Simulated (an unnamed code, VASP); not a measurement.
# Cross-check of AlN between VASP and the unnamed code

Wanted: the spread between two codes on one cell, functional and k mesh. The cell is taken from a series of VASP runs on this material, whose earlier steps may have relaxed, scaled or displaced it; both programs get it as it stands.

Main program and level: unnamed code; plane waves, with VASP 6.6.1 beside it; zone-centre phonons at LDA and relaxation of cell and atoms at r2SCAN with rVV10.

## (1) Set-up

Symmetry: P6_3mc, No. 186, hexagonal system. The conventional cell has a = 3.092 Å, b = 3.092 Å, c = 4.949 Å, α = 90.00°, β = 90.00°, γ = 120.00°. Al has 4 N at 1.88 to 1.89 Å nearest. N has 4 Al at 1.88 to 1.89 Å nearest. Farther neighbours and most contacts between anions are not listed.

Structure file:

```cif
data_structure
_symmetry_space_group_name_H-M 'P6_3mc'
_symmetry_Int_Tables_number 186
_cell_length_a 3.0917
_cell_length_b 3.0917
_cell_length_c 4.9488
_cell_angle_alpha 90.000
_cell_angle_beta 90.000
_cell_angle_gamma 120.000
_cell_volume 40.97
loop_
_atom_site_label
_atom_site_type_symbol
_atom_site_symmetry_multiplicity
_atom_site_Wyckoff_symbol
_atom_site_fract_x
_atom_site_fract_y
_atom_site_fract_z
_atom_site_occupancy
Al1 Al 2 b 0.66667 0.33333 0.50154 1
N1 N 2 b 0.66667 0.33333 0.88346 1
```

## (2) the unnamed code: zone-centre phonons, LDA

The unnamed code runs on its default PAW (the set named soft_2) files.

Second derivatives magnify differences that forces hide, and they need a tight electronic threshold.

Contents of input.yaml:

```yaml
crystal:
  lattice:
    - [3.0917057947, 0.0, 0.0]
    - [-1.5458528973, 2.6774957593, 0.0]
    - [0.0, 0.0, 4.9487592084]
  atoms:
    - { symbol: Al, position: [0.6666666667, 0.3333333333, 0.5015356645] }
    - { symbol: Al, position: [0.3333333333, 0.6666666667, 0.0015356645] }
    - { symbol: "N", position: [0.6666666667, 0.3333333333, 0.8834643355] }
    - { symbol: "N", position: [0.3333333333, 0.6666666667, 0.3834643355] }
hamiltonian:
  xc: lda
  pseudopotentials: { kind: paw }
kpoints:
  mp_grid: { grid: [12, 12, 6] }
scf:
  occupations: { method: gaussian, width: 0.03 }
phonons:
  method: dfpt
  qpoints: [[0, 0, 0]]
```

Command:

```bash
dft run input.yaml --threads 4 --pin off --max-ram 9216MiB --backend cpu --events-out ev --progress --plain --runs-dir out
```

Numbers of over 12 decimals in the logs are rounded to 6 here.

Output:

```text
Engine: dft, aarch64-unknown-linux-gnu
Pseudopotentials: kind: paw
Pseudopotential: Al, paw, valence charge 3, recommended cutoff 420 eV (normal), Al.paw
Pseudopotential: N, paw, valence charge 5, recommended cutoff 420 eV (normal), N.paw
Functional definition: SPW92
  exchange = slater_x
  correlation = pw_c
Crystal: 4 atoms, lattice volume = 40.966 Å³
Basis set: ecut = 420 eV, 785 PW (Γ), exchange–correlation on 48×48×72 points (8 copies of the dense FFT grid, shifted against one another)
Bands: 12, of which v1, the nominal top of the filled ones, is band 8 counted from 1 (7 counted from 0)
Symmetry: 12 space group operations
k-points: 242 of 864 (irreducible under 2 space group operations, time reversal used)
Non-local potential: Al, projectors of the file, l = 0: 2, l = 1: 2, l = 2: 1
Non-local potential: N, projectors of the file, l = 0: 2, l = 1: 2, l = 2: 1
PAW form: soft (Blöchl's): semilocal exchange-correlation on the pseudo side does not see the compensation charge
PAW frozen core: Al, regenerated for the run's functional, and the local potential with it (the file was generated under x = pbe(κ = 0.804, μ = 0.219515), c = pbe(β = 0.066725))
PAW frozen core: N, regenerated for the run's functional, and the local potential with it (the file was generated under x = pbe(κ = 0.804, μ = 0.219515), c = pbe(β = 0.066725))
PAW one-centre angular grid: Al, 110 points (default); XC on 64 Gauss nodes
PAW one-centre angular grid: N, 110 points (default); XC on 64 Gauss nodes
Initial density: superposition of atomic densities (neutral atoms: chi_scale 0, normalization atom), corrected by the library's trained network
Initial wavefunctions: pseudopotential atomic-orbital guess
Functional: x = slater, c = lda
SCF iter   1: F=—  HF=-1779.726859 eV  |F-HF|=—  |Δ(HF+E_count)|=         —  Δρ=9.41e-3  dr2=4.13e-2  ethr=1.77e-3  ⟨swp⟩=6.0  Hψ=19669  notcnv=0
preconditioner: auto → none  [insulator: Δε(μ)=4.313 eV  Ē_g=13.052 eV  σ=0.030 eV  W_gap=1.00  n_scr=2 (ndim 8)  ℏωp=23.2 eV  f_vac=0.000  D(μ)=0.00/eV (n_scr^D=0)  ε∞_Penn≈4.2]
SCF iter   2: F=—  HF=-1779.714586 eV  |F-HF|=—  |Δ(HF+E_count)|=   1.23e-2  Δρ=2.54e-3  dr2=1.43e-3  ethr=2.58e-4  ⟨swp⟩=3.0  Hψ=6966  notcnv=0
SCF iter   3: F=—  HF=-1779.714039 eV  |F-HF|=—  |Δ(HF+E_count)|=   5.47e-4  Δρ=8.60e-4  dr2=1.32e-4  ethr=8.93e-6  ⟨swp⟩=1.6  Hψ=3500  notcnv=0
SCF iter   4: F=—  HF=-1779.713981 eV  |F-HF|=—  |Δ(HF+E_count)|=   5.80e-5  Δρ=2.43e-5  dr2=1.07e-7  ethr=8.24e-7  ⟨swp⟩=2.0  Hψ=4587  notcnv=0
SCF iter   5: F=—  HF=-1779.713981 eV  |F-HF|=—  |Δ(HF+E_count)|=   4.74e-7  Δρ=4.80e-6  dr2=5.72e-9  ethr=6.66e-10  ⟨swp⟩=2.0  Hψ=4828  notcnv=0
SCF iter   6: F=—  HF=-1779.713981 eV  |F-HF|=—  |Δ(HF+E_count)|=   1.65e-9  Δρ=4.53e-7  dr2=4.06e-11  ethr=3.57e-11  ⟨swp⟩=2.0  Hψ=4312  notcnv=0
SCF iter   7: F=-1779.713981 eV  HF=-1779.713981 eV  |F-HF|=6.82e-13  |Δ(HF+E_count)|=  6.37e-12  Δρ=4.94e-8  dr2=5.90e-13  ethr=1.00e-12  ⟨swp⟩=5.1  Hψ=11349  notcnv=0
SCF 1 converged in 7 iterations: F = -1779.713981 eV  dr2 = 5.90e-13
  greatest PAW one-centre occupation: 0.782 electrons in one spin orbital (limit 2), on the N atom at site 3 (counted from 0), in its partial waves of l = 0
DFPT response loops at Γ: preconditioner auto → none (the input reference at scf.mixing.eps_inf says where Resta's filter doesn't serve); β = 0.50; Broyden in place of MSR1
SCF converged after 7 iterations
Free energy (F): -1779.713981 eV
Harris-Foulkes:  -1779.713981 eV  (|F-HF|=6.82e-13)
Internal energy: -1779.713981 eV  (E = F + TS)
E sigma→0 (E₀):  -1779.713981 eV
Fermi energy:    9.263347 eV
--- Per-component energies (eV) ---
  E_band       = 29.050231
  E_kinetic    = 319.266914
  E_local      = -445.806785  (includes V_loc(G=0)·N_el)
  E_nonlocal   = 115.214376
  E_hartree    = 152.780844
  E_xc         = -201.596244
  E_vxc        = -215.682156  (∫ρ·V_xc dr)
  E_paw        = -1124.172762  (= ΣΔE_a)
  E_vpaw       = -49.503991  (= ΣTr[D̂ρ^β])
  E_aug_tail   = 0.000182  (compensation charges beyond the density's cutoff)
  E_ewald      = -595.672026
  E_core_change = 0.271521  (= ΣΔE_core)
  E_smearing   = -0.000000  (= −TS)
  E_closure    = 0.000000  (closes the sum)
  Σ components = -1779.713981   (vs F -1779.713981, Δ=0.00e0)
--- Band table (eV; the first three rows and the last of 242) ---
  k-point 0: bands = [... 4 lower, 6.1851, 6.8425, 6.8425, 7.0680, 11.4587, 13.7805, 17.6998, 18.1600]
  k-point 1: bands = [... 4 lower, 6.2261, 6.4705, 6.7956, 6.7956, 11.9365, 13.8546, 17.5208, 18.1283]
  k-point 2: bands = [... 4 lower, 6.3414, 6.3414, 6.6701, 6.6701, 12.8661, 13.9392, 17.2269, 18.1804]
  k-point 241: bands = [... 4 lower, 4.0170, 4.0170, 6.0835, 6.0835, 13.6732, 13.6732, 16.0451, 16.0451]
--- Phonons (Γ-DFPT): 4 representative perturbations + reference, on 242 of 864 k-points (Σ response iterations 12) ---
  k mesh reduced under 2 symmetry operations, with k and −k counted as one. Each operation leaves every solved perturbation unchanged. A smaller set is not used because it would not reduce the number of displacements times k-points to solve
  ASR residual: 3.475e-5 → 0.000e0 eV/Å²; symmetrization residual: 4.603e-6 eV/Å²
  ASR residual per site (eV/Å²): 5.75e-6 5.75e-6 3.48e-5 3.48e-5
  Γ frequencies (cm⁻¹): 0.00 0.00 0.00 239.60 239.60 551.78 617.60 663.14 663.14 674.98 674.98 726.89
  non-analytic LO–TO correction: not included (Born effective charges unavailable; polar crystals: no LO–TO splitting at Γ)
--- Phonons (arbitrary-q DFPT): 1 explicit q-point ---
  q = [0, 0, 0] (of the zone-centre solve; hermiticity 2.13e-7, symmetrization 1.17e-7): -0.00 0.00 0.00 239.60 239.60 551.78 617.60 663.14 663.14 674.98 674.98 726.89
  sum rule: each row above includes the acoustic sum rule's correction from the zone centre's row sums; it moved no ω² by more than (0.82 cm⁻¹)²
```

It took 15 s on 4 threads of Arm Neoverse V1, shared host; peak memory 0.65 GiB.

(Part 1 of 3 ends here.)

[Lines on the potential files, build, host, timing and source positions are cut from VASP's logs without a mark.]

[Logs are printed without paths, hosts, clocks, repeated set-up lines and the standing remarks that a program may print on its own settings, such as how far it seeks lower states.]

[Hosts, paths, dates, database ids (printed as entryN), source tags and the programs' standing remarks are cut or masked in the printed files.]
